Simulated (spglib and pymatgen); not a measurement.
Simulated powder pattern, Co Kα, λ = 1.79026 Å (kinematic, ideal powder, no thermal factors, no anomalous dispersion; the 14 strongest lines at most, above 1 %, up to 2θ = 90°):

| 2θ (°) | I/Imax (%) |
|---|---|
| 17.24 | 100 |
| 33.35 | 27 |
| 34.88 | 28 |
| 40.50 | 1.5 |
| 50.16 | 6.1 |
| 53.44 | 11 |
| 58.61 | 15 |
| 61.58 | 10 |
| 69.14 | 5.2 |
| 70.05 | 10 |
| 73.66 | 3.1 |
| 76.33 | 9.9 |
| 83.31 | 6.3 |
| 87.61 | 2.3 |

Which structure gives this pattern?
A) FeF3, Fd-3m, origin choice 1 (No. 227), a = b = c = 10.3453 Å, α = β = γ = 90.00°
B) Fe2Si, P-3m1 (No. 164), a = b = 3.8999 Å, c = 4.8174 Å, α = β = 90.00°, γ = 120.00°
C) NaF, Fm-3m (No. 225), a = b = c = 4.5718 Å, α = β = γ = 90.00°
D) FeCo, Pm-3m (No. 221), a = b = c = 2.8390 Å, α = β = γ = 90.00°

A, FeF3, Fd-3m, origin choice 1 (No. 227), a = b = c = 10.3453 Å, α = β = γ = 90.00°

Other candidates: NaF, DFT-relaxed, Materials Project mp-682; Fe2Si, DFT-relaxed, Materials Project mp-22787; FeCo, DFT-relaxed, Materials Project mp-2090.

Coordinates from mp-559450 of the Materials Project (computed, not measured). Analysis: spglib and pymatgen, 0.01 Å.
